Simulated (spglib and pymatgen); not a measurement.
Here is the system:

```
La10Ga3Co7
1.0
    4.03448     0.00000     0.00000
    0.00000    10.00212     0.00000
    0.00000     0.00000    23.89274
La Ga Co
20 6 14
Direct
  0.00000   0.65280   0.55520
  0.00000   0.34720   0.05520
  0.50000   0.84740   0.44360
  0.50000   0.15260   0.94360
  0.00000   0.48740   0.68980
  0.00000   0.51260   0.18980
  0.50000   0.00120   0.30450
  0.50000   0.99880   0.80450
  0.00000   0.11150   0.52160
  0.00000   0.88850   0.02160
  0.50000   0.39190   0.48070
  0.50000   0.60810   0.98070
  0.00000   0.70140   0.85610
  0.00000   0.29860   0.35610
  0.50000   0.80590   0.15620
  0.50000   0.19410   0.65620
  0.00000   0.86570   0.68360
  0.00000   0.13430   0.18360
  0.50000   0.63990   0.30890
  0.50000   0.36010   0.80890
  0.50000   0.31700   0.25250
  0.50000   0.68300   0.75250
  0.00000   0.39690   0.91440
  0.00000   0.60310   0.41440
  0.50000   0.10300   0.08260
  0.50000   0.89700   0.58260
  0.00000   0.18160   0.85670
  0.00000   0.81840   0.35670
  0.50000   0.31130   0.14260
  0.50000   0.68870   0.64260
  0.00000   0.64270   0.07720
  0.00000   0.35730   0.57720
  0.50000   0.85630   0.92300
  0.50000   0.14370   0.42300
  0.00000   0.95930   0.89880
  0.00000   0.04070   0.39880
  0.50000   0.54770   0.10190
  0.50000   0.45230   0.60190
  0.00000   0.19620   0.75000
  0.00000   0.80380   0.25000
```

Q: Reduce this cell to its standard setting and name the space group.

A: Orthorhombic, point group mm2, Pearson symbol oP40; the primitive cell holds 40 atoms. Sites, in one of the equivalent choices of origin:

Space group Pmc2₁ (No. 26); a = 4.0345 Å, b = 10.0021 Å, c = 23.8927 Å, α = 90.00°, β = 90.00°, γ = 90.00°

```tsv
atom	site	symmetry	x	y	z
La	2a	m..	0.0000	0.3472	0.0552
La	2b	m..	0.5000	0.1526	0.9436
La	2a	m..	0.0000	0.5126	0.1898
La	2b	m..	0.5000	0.0012	0.3045
La	2a	m..	0.0000	0.1115	0.5216
La	2b	m..	0.5000	0.3919	0.4807
La	2a	m..	0.0000	0.2986	0.3561
La	2b	m..	0.5000	0.1941	0.6562
La	2a	m..	0.0000	0.1343	0.1836
La	2b	m..	0.5000	0.6399	0.3089
Ga	2b	m..	0.5000	0.3170	0.2525
Ga	2a	m..	0.0000	0.6031	0.4144
Ga	2b	m..	0.5000	0.1030	0.0826
Co	2a	m..	0.0000	0.1816	0.8567
Co	2b	m..	0.5000	0.3113	0.1426
Co	2a	m..	0.0000	0.6427	0.0772
Co	2b	m..	0.5000	0.1437	0.4230
Co	2a	m..	0.0000	0.0407	0.3988
Co	2b	m..	0.5000	0.5477	0.1019
Co	2a	m..	0.0000	0.1962	0.7500
```

Structure: Materials Project mp-1226984, relaxed with DFT. (spglib and pymatgen; tolerance 0.01 Å.)
